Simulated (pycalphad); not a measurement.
## Phase fractions of Al-7.05Sn-11.9Zn (wt.%)

All values are pycalphad results on the COST 507 light-alloy database (1999) (1 atm), not direct measurements. These are 1990s assessments: newer ones move some temperatures and phases. Amounts are mole fractions of atoms.

```json
[
 {"T (K)": "940", "liquid": "1.000", "fcc": "-", "bct (Sn)": "-", "hcp (Zn)": "-"},
 {"T (K)": "900", "liquid": "0.902", "fcc": "0.098", "bct (Sn)": "-", "hcp (Zn)": "-"},
 {"T (K)": "860", "liquid": "0.222", "fcc": "0.778", "bct (Sn)": "-", "hcp (Zn)": "-"},
 {"T (K)": "820", "liquid": "0.081", "fcc": "0.919", "bct (Sn)": "-", "hcp (Zn)": "-"},
 {"T (K)": "780", "liquid": "0.045", "fcc": "0.955", "bct (Sn)": "-", "hcp (Zn)": "-"},
 {"T (K)": "740", "liquid": "0.033", "fcc": "0.967", "bct (Sn)": "-", "hcp (Zn)": "-"},
 {"T (K)": "700", "liquid": "0.028", "fcc": "0.972", "bct (Sn)": "-", "hcp (Zn)": "-"},
 {"T (K)": "660", "liquid": "0.026", "fcc": "0.974", "bct (Sn)": "-", "hcp (Zn)": "-"},
 {"T (K)": "620", "liquid": "0.024", "fcc": "0.976", "bct (Sn)": "-", "hcp (Zn)": "-"},
 {"T (K)": "580", "liquid": "0.023", "fcc": "0.977", "bct (Sn)": "-", "hcp (Zn)": "-"},
 {"T (K)": "540", "liquid": "0.022", "fcc": "0.978", "bct (Sn)": "-", "hcp (Zn)": "-"},
 {"T (K)": "500", "liquid": "0.022", "fcc": "0.978", "bct (Sn)": "-", "hcp (Zn)": "-"},
 {"T (K)": "460", "liquid": "-", "fcc": "0.975", "bct (Sn)": "0.018", "hcp (Zn)": "0.006"},
 {"T (K)": "420", "liquid": "-", "fcc": "…", "bct (Sn)": "0.018", "hcp (Zn)": "…"},
 {"T (K)": "380", "liquid": "-", "fcc": "0.944", "bct (Sn)": "0.018", "hcp (Zn)": "0.037"}
]
```

Task: Some entries are withheld; supply them.

Result: 
- 420, fcc: 0.957
- 420, hcp (Zn): 0.025
